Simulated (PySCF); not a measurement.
Gas-phase reaction: 3 SnO₂ + 3 H₂O₂ → 3 Sn(OH)₂ + 2 O₃

Computed with PySCF and rigid-rotor harmonic-oscillator thermochemistry at 1 bar. † marks an energy on the PBE0/def2-TZVP geometry and frequencies. CCSD(T) freezes the core. All species are closed-shell singlets. Sn: scalar-relativistic def2 core potential, no spin-orbit coupling. SnO₂, Sn(OH)₂: computed as isolated molecules; such fragments, hydroxides, amides, oligomers or adducts are transient or little studied in the gas. CCSD(T) isn't extrapolated to the basis-set limit. Strong static correlation: O₃. Warning, large T1 diagnostic: O₃, SnO₂ (CCSD(T)/def2-SVP†).

CCSD(T)/def2-SVP† gives ΔH°(298 K) = -612 kJ.

What do LDA/def2-TZVP†, PBE/def2-TZVP†, PBE0/def2-SVP† give?

LDA/def2-TZVP†: -627 kJ; PBE/def2-TZVP†: -554 kJ; PBE0/def2-SVP†: -688 kJ. For scale, ΔH°(298 K) is -612 kJ at this level, -593 kJ at ωB97M-V/def2-TZVP†, and runs from -688 to -458 kJ over the 18 levels computed.
